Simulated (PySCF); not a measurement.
Gas-phase reaction: 2 CCl4 + 4 C2H3Cl = 4 CCl3 + 3 C2H4

Computed with PySCF and rigid-rotor harmonic-oscillator thermochemistry at 1 bar. † marks an energy on the PBE0/def2-TZVP geometry and frequencies; other levels use their own. CCSD(T) freezes the core. Open shells (unrestricted): CCl3 (multiplicity 2); the rest are closed-shell singlets. CCSD(T) isn't extrapolated to the basis-set limit; its ΔH°(298 K) is 533.2 kJ in def2-SVP and 540.9 kJ in def2-TZVPP. The harmonic model lacks anharmonicity and excited electronic states, which grow with temperature; levels with a mode under 35 cm⁻¹ are left out.

ΔH° and ΔS° at 298 K: CCSD(T)/def2-TZVPP† 541 kJ, 191 J/K; HF/def2-TZVP† 325 kJ, 191 J/K; PBE/def2-SVP 506 kJ, 187 J/K; PBE0/def2-SVP† 503 kJ, 191 J/K.

Q: With the heat capacities included, give log10 K (1 bar) at 800, 1000, 1400, 1600, 2000 K from CCSD(T)/def2-TZVPP†, HF/def2-TZVP†, PBE/def2-SVP, PBE0/def2-SVP†.

A: 
```csv
T (K),CCSD(T)/def2-TZVPP†,HF/def2-TZVP†,PBE/def2-SVP,PBE0/def2-SVP†
800,-25.4,-11.4,-23.4,-23.0
1000,-18.4,-7.2,-16.9,-16.5
1400,-10.5,-2.5,-9.5,-9.1
1600,-8.1,-1.0,-7.2,-6.8
2000,-4.6,1.0,-4.0,-3.7
```
